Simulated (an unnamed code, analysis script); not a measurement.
## MnPd: a spin model from a few spirals

Spin spirals of MnPd were computed at several wavevectors. Derive the leading couplings by hand from a few of them, and predict one that is withheld.

Calculated with the unnamed code; LDA, PAW (library files).

**Measured values to reproduce.**

For MnPd, L1_0 (CuAu-I type) (bulk crystal), “Crystal and magnetic structure of antiferromagnetic Mn2PtPd” (2020, arxiv:2003.11569) quotes earlier work: ordering temperature (Neel temperature) 780 K [literature value quoted for comparison; sample details not given].

### Step 1. Set-up

It takes space group P4/mmm (No. 123, tetragonal). Conventional cell: a = 2.877 Å, b = 2.877 Å, c = 3.585 Å, α = 90.00°, β = 90.00°, γ = 90.00°. Nearest to Mn lie 8 Pd at 2.71 Å and 4 Mn at 2.88 Å. Pd has 8 Mn at 2.71 Å and 4 Pd at 2.88 Å nearest. Farther neighbours are not listed.

### Step 2. One of the runs

input.yaml

```yaml
crystal:
  lattice:
    - [2.877, 0.0, 0.0]
    - [0.0, 2.877, 0.0]
    - [0.0, 0.0, 3.585]
  atoms:
    - { symbol: Mn, position: [0.0, 0.0, 0.0], spin: 3.79, spin_axis: [1.0, 0.0, 0.0] }
    - { symbol: Pd, position: [0.5, 0.5, 0.5] }
kpoints:
  mp_grid: { grid: [12, 12, 12] }
hamiltonian:
  xc: lda
scf:
  occupations: { method: fermi_dirac, width: 0.05 }
  max_iter: 120
  convergence: { dr2_threshold: 1.0e-08 }
basis:
  ecutwfc: 420.0
magnetization:
  noncollinear: true
  spin_spiral: { q: [0.33333333, 0.5, 0.0] }
checkpoint:
  read: start
```

Started as:

```bash
$ dft run input.yaml --threads 1 --pin off --max-ram 2048MiB --backend cpu --events-out ev --progress --plain --runs-dir out
```

Numbers of over 12 decimals in the logs are rounded to 6 here.

Log:

```text
Warning: checkpoint.read: spin treatment differs: saved collinear, current noncollinear; the saved charge density seeds this run and the saved magnetisation is carried along the axis that this deck's starting moments share; the saved density holds an absolute magnetisation of 4.3e0 μB; saved orbitals and DFT+U occupations are not carried; the saved PAW projector densities are carried along that axis
[...]
E_nonlocal   = 472.617259
  E_hartree    = 1498.995942
  E_xc         = -279.105551
  E_vxc        = -354.710151  (∫ρ·V_xc dr)
  E_paw        = -4867.269415  (= ΣΔE_a)
  E_vpaw       = -633.499063  (= ΣTr[D̂ρ^β])
  E_aug_tail   = 0.000185  (compensation charges beyond the density's cutoff)
  E_ewald      = -4627.888324
  E_core_change = 1.064687  (= ΣΔE_core)
  E_smearing   = -0.005356  (= −TS)
  E_closure    = 0.000000  (closes the sum)
  Σ components = -10685.828108   (vs F -10685.828108, Δ=0.00e0)
[key lines of the parts left out:]
SCF converged after 12 iterations
Magnetization: |M| = 3.4095 μB,  M = (+3.4095, -0.0000, +0.0000) μB
Free energy (F): -10685.828108 eV
Fermi energy:    17.270055 eV
```

Elapsed: 4.3 min, on 1 thread of Arm Neoverse V2, shared host; peak memory 1.2 GiB.

### Step 3. The energies

All runs are this input with another q; energies count from q = 0, for the one Mn atom of the cell, with the moments at 90° to the axis. The moment in the atom's sphere stays within 3 % of 3.80 μB.

| q (reciprocal lattice) | E(q) − E(0) (meV) |
| --- | --- |
| (0, 0.167, 0) | -30.07 |
| (0, 0.333, 0) | -98.72 |
| (0, 0.5, 0) | -131.08 |
| (0.167, 0.5, 0) | -151.35 |
| (0.333, 0.5, 0) | -226.97 |
| (0.5, 0.5, 0) | ? |
| (0.333, 0.333, 0) | -189.82 |
| (0.167, 0.167, 0) | -62.17 |
| (0, 0, 0.333) | 7.18 |
| (0, 0, 0.5) | 15.08 |

Wanted: the energy at q = (0.5, 0.5, 0).

### Step 4. The model

With E = −Σ J_ij e_i·e_j over ordered pairs of unit vectors, a spiral of cone angle θ has e_i·e_j = cos²θ + sin²θ cos(2π q·n) for atoms a lattice vector n apart. So E(q) − E(0) = sin²θ Σ_shells J_s c_s(q), with c_s(q) = Σ_n [1 − cos(2π q·n)] over the vectors of shell s; here sin²θ = 1.

The nearest 2 shells of Mn: 4 atoms at 2.88 Å and 2 atoms at 3.58 Å.

| q | c_1 | c_2 |
| --- | --- | --- |
| (0, 0.167, 0) | 1 | 0 |
| (0, 0.333, 0) | 3 | 0 |
| (0, 0.5, 0) | 4 | 0 |
| (0.167, 0.5, 0) | 5 | 0 |
| (0.333, 0.5, 0) | 7 | 0 |
| (0.5, 0.5, 0) | 8 | 0 |
| (0.333, 0.333, 0) | 6 | 0 |
| (0.167, 0.167, 0) | 2 | 0 |
| (0, 0, 0.333) | 0 | 3 |
| (0, 0, 0.5) | 0 | 4 |

### Step 5. Solving for the couplings

2 wavevectors fix 2 couplings:

- 6 J_1 + 0 J_2 = -189.82 meV, at q = (0.333, 0.333, 0)
- 0 J_1 + 3 J_2 = 7.18 meV, at q = (0, 0, 0.333)

The solution is J_1 = -31.6 meV and J_2 = 2.39 meV. The other points test it:

| q | from the model (meV) | computed (meV) |
| --- | --- | --- |
| (0, 0.167, 0) | -31.64 | -30.07 |
| (0, 0.333, 0) | -94.91 | -98.72 |
| (0, 0.5, 0) | -126.55 | -131.08 |
| (0.167, 0.5, 0) | -158.18 | -151.35 |
| (0.333, 0.5, 0) | -221.46 | -226.97 |
| (0.167, 0.167, 0) | -63.27 | -62.17 |
| (0, 0, 0.5) | 9.57 | 15.08 |

At the withheld point, 8 × (-31.6) + 0 × (2.39) = -253 meV.

### Step 6. An ordering temperature

In mean field, classical unit spins order at k_BT = (2/3) J(q*), where J(q) = J(0) − Σ J_s c_s(q) and q* makes it largest. Here J(0) = 4 × (-31.6) + 2 × (2.39) = -122 meV. On a grid of twelfths the sum Σ J_s c_s is lowest, -253 meV, at q* = (0.5, 0.5, 0) (or a point equivalent to it), so J(q*) = 131.3 meV. T = 2 × 131.3 / (3 × 0.08617) = 1016 K.

### Step 7. Outcome

* predicted at the withheld point: -253 meV
* computed there: -284 meV
* J_1: -31.6 meV
* J_2: 2.39 meV
* mean-field temperature by hand: 1016 K

The model predicts -253 meV at the withheld point, and the run gave -284 meV, a miss of 10 % of the energy range, so the prediction fails. The points that fix the couplings were chosen among well-conditioned sets, weighing the miss at the visible test points against simple coefficients; there 2 shells miss by up to 6.8 meV, 2.3 % of the range. A least-squares fit of 3 shells to the points with a result, r.m.s. miss 6.9 meV, gives J_1 = -33.9 and J_2 = 3.27 meV and 1146 K. Mean field leaves out fluctuations and runs high. No spin–orbit coupling is included. Energies are free energies at a smearing of 0.05 eV, and with partly filled levels differences shift, at times strongly, as the smearing goes to zero.

Calculation against experiment:

| quantity | measured | mean field, by hand |
| --- | --- | --- |
| ordering temperature (K) | 780 | 1016 (+30.3 %) |

Measured values from arxiv:2003.11569 (2020).

**Verdict.** The ordering temperature is off by +30.3 %: a clear miss. Mean-field temperatures run high for given couplings and spin length. No cell relaxation is part of this session.

[Logs and program files are shortened in this print: banners, set-up blocks, solver, clock and traceback lines can be left out without a mark of their own.]

[Logs are printed without paths, hosts, clocks, repeated set-up lines and the standing remarks that a program may print on its own settings, such as how far it seeks lower states.]

[Hosts, paths, dates, database ids (printed as entryN), source tags and the programs' standing remarks are cut or masked in the printed files.]
